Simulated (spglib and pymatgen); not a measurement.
An unreduced description of a crystal follows.

```xyz
8
Lattice="0.0000 -2.8509 4.5196 0.0000 5.7019 4.5196 -2.4690 1.4255 4.5196" Properties=species:S:1:pos:R:3 pbc="T T T"
Au    -2.3930     5.6220     8.2163
F     -1.4844     1.2796     9.3311
F     -1.6699     1.3045     4.8115
F     -0.6471    -0.0387     7.1015
F     -0.7614     2.6640     7.1015
F     -1.5556     4.3037     9.3311
F     -0.8326    -0.0139     2.5818
Li    -2.3930     2.7711     5.9565
```

Q: What is the symmetry of this crystal? Give space group, standard cell and sites.

A: Trigonal, point group -3, Pearson symbol hR8; the primitive cell holds 8 atoms. Sites, in one of the equivalent choices of origin:

Space group R-3, hexagonal axes (No. 148); a = 4.938 Å, b = 4.938 Å, c = 13.559 Å, α = 90.00°, β = 90.00°, γ = 120.00°

| atom | site | symmetry | x | y | z |
|---|---|---|---|---|---|
| Li | 3b | -3. | 0.0000 | 0.0000 | 0.5000 |
| Au | 3a | -3. | 0.0000 | 0.0000 | 0.0000 |
| F | 18f | 1 | 0.0154 | 0.3237 | 0.0822 |

The structure is the DFT-relaxed one (GGA, GGA+U or r2SCAN) of Materials Project entry mp-1079483. (spglib and pymatgen; tolerance 0.01 Å.)
